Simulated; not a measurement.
CH2S, SMILES `[CH]S` (excited triplet; H–C–S–H torsion 98°) (charge 0, multiplicity 3). This triplet is an excited state, 0.81 eV above the relaxed singlet at the level composite: frozen-core CCSD(T) with HF/cc-pVQZ and the correlation energy extrapolated as X^-3 from cc-pVTZ and cc-pVQZ, plus CCSDT(Q) minus CCSD(T) in cc-pVDZ // PBE0-D3(BJ)/def2-TZVP.

Computed with frozen-core fic-MRCISD+Q@CASSCF(2e,2o)/cc-pVTZ // PBE0-D3(BJ)/def2-TZVP.

Input for the program:
```yaml
crystal:
  periodic: [false, false, false]
  atoms:
    - { symbol: C, position_ang: [-0.739423, 0.168646, 0.274417] }
    - { symbol: S, position_ang: [0.771663, 0.599476, -0.301971] }
    - { symbol: H, position_ang: [-1.553672, -0.369879, -0.199107] }
    - { symbol: H, position_ang: [1.521431, -0.398244, 0.22666] }
basis:
  gaussian: { orbitals: cc-pVTZ }
correlation:
  method: fic_mrcisd_q
  active_space: { window: { electrons: 2, orbitals: 2 } }
magnetization:
  spin_polarized: false
  initial_magnetization: 2
```

Output:

```
Functional definition: HF
524 factors; integrals over basis functions are off by at most 8.5e-4 eV
mean field evaluation 1: about -11875.6408 eV, gradient 1.4e1 eV
mean field evaluation 2: about -11875.6460 eV, gradient 1.4e1 eV
mean field evaluation 4: about -11877.1917 eV, gradient 3.1e0 eV
mean field evaluation 8: about -11877.3746 eV, gradient 5.4e-1 eV
mean field -11877.37740316 eV, -436.4855687905 hartree, gradient 1.9e-6 eV, S^2 2.000000; 0 other end points of the search recorded, 0 dependent functions left out
reference -11877.37740316 eV, -436.4855687905 hartree; 13, 11 occupied and 79, 81 virtual orbitals, 524 factors
state -11877.37740316 eV, -436.4855687905 hartree
contracted CI cycle   1: correlation 0.00000000 eV, 0.0000000000 hartree, residual 2.71e1 eV
contracted CI cycle   2: correlation -7.93579888 eV, -0.2916352297 hartree, residual 3.82e0 eV
contracted CI cycle   3: correlation -8.14090287 eV, -0.2991726625 hartree, residual 1.13e0 eV
contracted CI cycle   4: correlation -8.15872122 eV, -0.2998274746 hartree, residual 3.44e-1 eV
contracted CI cycle   5: correlation -8.16112683 eV, -0.2999158793 hartree, residual 1.33e-1 eV
contracted CI cycle   6: correlation -8.16141210 eV, -0.2999263628 hartree, residual 4.39e-2 eV
contracted CI cycle   7: correlation -8.16144067 eV, -0.2999274127 hartree, residual 1.27e-2 eV
contracted CI cycle   8: correlation -8.16144297 eV, -0.2999274973 hartree, residual 3.89e-3 eV
contracted CI cycle   9: correlation -8.16144319 eV, -0.2999275052 hartree, residual 1.18e-3 eV
contracted CI cycle  10: correlation -8.16144321 eV, -0.2999275061 hartree, residual 4.08e-4 eV
state -11877.37740316 eV, -436.4855687905 hartree; corrected -11886.52635175 eV, -436.8217864497 hartree
Total energy: -11886.52635175 eV, -436.8217864497 hartree
```
